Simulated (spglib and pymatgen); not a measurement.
Mn$_{2}$SnSe$_{4}$: orthorhombic, a = 13.5555 Å, b = 7.9293 Å, c = 6.5737 Å, α = 90.00°, β = 90.00°, γ = 90.00°.

Problem. Compute d for (3 1 -1) and (-2 0 3) and their interplanar angle.

Solution. d(3 1 -1) = 3.371 Å, d(-2 0 3) = 2.085 Å, angle between normals 135.8°; both lie in the zone [3 -7 2].

Problem. Compute d for (-2 -1 3) and (120) and their interplanar angle.

Solution. d(-2 -1 3) = 2.016 Å, d(120) = 3.805 Å, angle between normals 109.1°; both lie in the zone [-2 1 -1].

Problem. Compute d for (123) and (1 -1 2) and their interplanar angle.

Solution. d(123) = 1.899 Å, d(1 -1 2) = 2.963 Å, angle between normals 50.7°; both lie in the zone [7 1 -3].

Coordinates from mp-1193446 of the Materials Project (computed, not measured). By spglib and pymatgen, symprec 0.01 Å.
